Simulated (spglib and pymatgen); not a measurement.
# YbTaO₄: one structure

```yaml
crystal:
  lattice:
    - [5.05918, 0.00000, 0.00000]
    - [0.00000, 5.58314, 0.00000]
    - [-0.54489, 0.00000, 5.50115]
  atoms:
    - { symbol: Yb, position: [0.00000, 0.77378, 0.25000] }
    - { symbol: Yb, position: [0.00000, 0.22622, 0.75000] }
    - { symbol: Ta, position: [0.50000, 0.71172, 0.75000] }
    - { symbol: Ta, position: [0.50000, 0.28828, 0.25000] }
    - { symbol: O, position: [0.28059, 0.56137, 0.98413] }
    - { symbol: O, position: [0.71941, 0.43863, 0.01587] }
    - { symbol: O, position: [0.71941, 0.56137, 0.51587] }
    - { symbol: O, position: [0.28059, 0.43863, 0.48413] }
    - { symbol: O, position: [0.74943, 0.08158, 0.40234] }
    - { symbol: O, position: [0.25057, 0.91842, 0.59766] }
    - { symbol: O, position: [0.25057, 0.08158, 0.09766] }
    - { symbol: O, position: [0.74943, 0.91842, 0.90234] }
```

Q: Give it as an XYZ file.

A: 
```xyz
12
Lattice="5.0592 0.0000 0.0000 0.0000 5.5831 0.0000 -0.5449 0.0000 5.5011" Properties=species:S:1:pos:R:3 pbc="T T T"
Yb    -0.1362     4.3201     1.3753
Yb    -0.4087     1.2630     4.1259
Ta     2.1209     3.9736     4.1259
Ta     2.3934     1.6095     1.3753
O      0.8833     3.1342     5.4138
O      3.6310     2.4489     0.0873
O      3.3585     3.1342     2.8379
O      1.1558     2.4489     2.6633
O      3.5723     0.4555     2.2133
O      0.9420     5.1277     3.2878
O      1.2145     0.4555     0.5372
O      3.2998     5.1277     4.9639
```

The structure is the DFT-relaxed one (GGA, GGA+U or r2SCAN) of Materials Project entry mp-4574. Worked out with spglib and pymatgen to 0.01 Å.
